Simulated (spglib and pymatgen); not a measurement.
The cell below is in an arbitrary setting: basis, origin, orientation and order of atoms are not standard.

```yaml
crystal:
  lattice:
    - [14.94477, -5.52176, -3.18657]
    - [6.74467, -5.64040, -2.55339]
    - [-9.68166, 4.27824, -3.01100]
  atoms:
    - { symbol: Ca, position: [0.83282, 0.61528, 0.41020] }
    - { symbol: Ca, position: [0.01882, 0.77228, 0.25320] }
    - { symbol: H, position: [0.20522, 0.08168, 0.14480] }
    - { symbol: H, position: [0.46382, 0.31118, 0.19930] }
    - { symbol: H, position: [0.32982, 0.54708, 0.97660] }
    - { symbol: H, position: [0.44552, 0.78508, 0.80740] }
    - { symbol: H, position: [0.43802, 0.71528, 0.51120] }
    - { symbol: H, position: [0.44772, 0.95138, 0.60750] }
    - { symbol: H, position: [0.79702, 0.06348, 0.46020] }
    - { symbol: H, position: [0.89652, 0.47698, 0.08190] }
    - { symbol: H, position: [0.63552, 0.94008, 0.65240] }
    - { symbol: H, position: [0.31222, 0.63698, 0.87350] }
    - { symbol: O, position: [0.92192, 0.05538, 0.12230] }
    - { symbol: O, position: [0.04112, 0.39468, 0.15900] }
    - { symbol: O, position: [0.11502, 0.68818, 0.91650] }
    - { symbol: O, position: [0.65622, 0.13298, 0.37910] }
    - { symbol: O, position: [0.58162, 0.17048, 0.61620] }
    - { symbol: O, position: [0.03902, 0.97618, 0.62850] }
    - { symbol: O, position: [0.68482, 0.51208, 0.93140] }
    - { symbol: O, position: [0.33272, 0.99888, 0.55480] }
    - { symbol: O, position: [0.29552, 0.11858, 0.05910] }
    - { symbol: O, position: [0.45102, 0.48558, 0.02650] }
    - { symbol: O, position: [0.71162, 0.74868, 0.69480] }
    - { symbol: O, position: [0.07402, 0.17428, 0.61240] }
    - { symbol: P, position: [0.83622, 0.08608, 0.89980] }
    - { symbol: P, position: [0.04622, 0.23108, 0.75480] }
```

Determine the space group and list the independent atoms.

Monoclinic, point group m, Pearson symbol mS52; the primitive cell holds 26 atoms. Sites, in one of the equivalent choices of origin:

Space group Cc (No. 9); a = 6.4377 Å, b = 15.1388 Å, c = 5.8998 Å, α = 90.00°, β = 119.39°, γ = 90.00°

```json
[
 {"atom": "Ca", "site": "4a", "symmetry": "1", "x": "0.4939", "y": "0.6715", "z": "0.2506"},
 {"atom": "H", "site": "4a", "symmetry": "1", "x": "0.3934", "y": "0.0668", "z": "0.6464"},
 {"atom": "H", "site": "4a", "symmetry": "1", "x": "0.2272", "y": "0.0128", "z": "0.9969"},
 {"atom": "H", "site": "4a", "symmetry": "1", "x": "0.2448", "y": "0.4918", "z": "0.3882"},
 {"atom": "H", "site": "4a", "symmetry": "1", "x": "0.2104", "y": "0.1725", "z": "0.8653"},
 {"atom": "H", "site": "4a", "symmetry": "1", "x": "0.2514", "y": "0.4129", "z": "0.2128"},
 {"atom": "P", "site": "4a", "symmetry": "1", "x": "0.0137", "y": "0.6775", "z": "0.2660"},
 {"atom": "O", "site": "4a", "symmetry": "1", "x": "0.2043", "y": "0.6060", "z": "0.4018"},
 {"atom": "O", "site": "4a", "symmetry": "1", "x": "0.1133", "y": "0.7481", "z": "0.1526"},
 {"atom": "O", "site": "4a", "symmetry": "1", "x": "0.2506", "y": "0.4263", "z": "0.3784"},
 {"atom": "O", "site": "4a", "symmetry": "1", "x": "0.2298", "y": "0.0521", "z": "0.5117"},
 {"atom": "O", "site": "4a", "symmetry": "1", "x": "0.4178", "y": "0.2184", "z": "0.4335"},
 {"atom": "O", "site": "4a", "symmetry": "1", "x": "0.2849", "y": "0.1317", "z": "0.0230"}
]
```

Structure: Materials Project mp-24389, relaxed with DFT. (spglib and pymatgen; tolerance 0.01 Å.)
